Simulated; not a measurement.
DFT, PBE, plane waves, the program's default PAW files: hcp Ti, atoms displaced (Ti36), 36 atoms. Basis and mesh were picked for this test and aren't claimed converged.

```
Property                                                  Value
-----------------------------  --------------------------------
cell                           8.85, 8.85, 9.37 Å; 90, 90, 120°
distance to the nearest atom                     2.77 to 2.90 Å
task                                               single point
k mesh                                                    4×4×3
hamiltonian.xc                                              pbe
kind of files                                               paw
scf.occupations.method                              fermi_dirac
scf.occupations.width                                    0.1 eV
output.forces                                              true
memory maximum (--max-ram)                               200GiB
accuracy                                       medium (default)
basis.precision                                  auto (default)
basis.xc_grid                                       2 (default)
scf.eigensolver.kind                             auto (default)
scf.convergence.dr2_threshold             6.35856e-07 (default)
scf.lower_state_search                          light (default)
k-points after symmetry                                      26
bands at the start                                          260
electrons                                                   432
plane waves at Γ                                          12505
cutoff (eV)                                                 420
FFT grid                                               60×60×64
symmetry operations                                           1
```

Settings of this run: scf.mixing.algorithm = auto, scf.mixing.preconditioner = none; 88 threads.

```
iteration  dr2 (eV)     Hψ
---------  --------  -----
1           6.77e-2  27239
2            2.97e0  17249
3            1.26e1  18789
4            1.72e0  17719
5           5.64e-2  10036
6           5.47e-3   7386
7           1.88e-2   9336
8           7.16e-3   8956
9           3.59e-4   6911
10          2.48e-4   8834
11          3.79e-4   8783
12          1.12e-4   8234
13          2.74e-4   8828
14          4.83e-5   8600
15          6.53e-6   7064
16          2.92e-6   7647
17          9.22e-6   8725
18          9.75e-6   9436
19          1.81e-6   8962
20          3.73e-7  19383
```

It converged after 20 SCF iterations (all cycles of the run, searches included).

Q: Which change of one setting makes this cycle converge in far fewer steps?

A: One answer among several that fit: scf.mixing.preconditioner = auto (default) (6 SCF iterations (all cycles of the run, searches included)) or scf.mixing.preconditioner = ldos (6 SCF iterations (all cycles of the run, searches included)), all else kept; the first takes 9.4 s against 22 s on an otherwise empty node (Arm Neoverse V2). The other changes of this size gave: scf.mixing.preconditioner = kerker (10); scf.mixing.preconditioner = kerker_dos (11); scf.mixing.preconditioner = local_kerker (13); scf.mixing.algorithm = broyden (22). The first change moves the result by: energy under 0.001 meV/atom, forces (largest component) 0.12 meV/Å.

Keys are those of the program.
